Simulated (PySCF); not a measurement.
Gas-phase reaction: TeF4 + H2 → H2Te + 2 F2

Method: PySCF energies plus ideal-gas RRHO corrections (1 bar). † marks an energy on the PBE0/def2-TZVP geometry and frequencies. All species are closed-shell singlets. B3LYP is the form with VWN-RPA correlation. Te: scalar-relativistic def2 core potential, no spin-orbit coupling. The harmonic model lacks anharmonicity and excited electronic states, which grow with temperature; levels with a mode under 35 cm⁻¹ are left out.

```
level               ΔE electronic, kJ  ΔH°(298 K), kJ  ΔS°(298 K), J/K  ΔG°(600 K), kJ
------------------  -----------------  --------------  ---------------  --------------
B3LYP/def2-TZVP†                 1013            1009              174             907
PBE/def2-TZVP†                   1003             999              174             898
r2SCAN/def2-TZVP†                1050            1046              174             944
LDA/def2-TZVP†                   1059            1055              174             954
ωB97X-V/def2-TZVP†               1027            1023              174             922
```
ΔH° is lowest at PBE/def2-TZVP† and highest at LDA/def2-TZVP†. No reference value is set beside these.
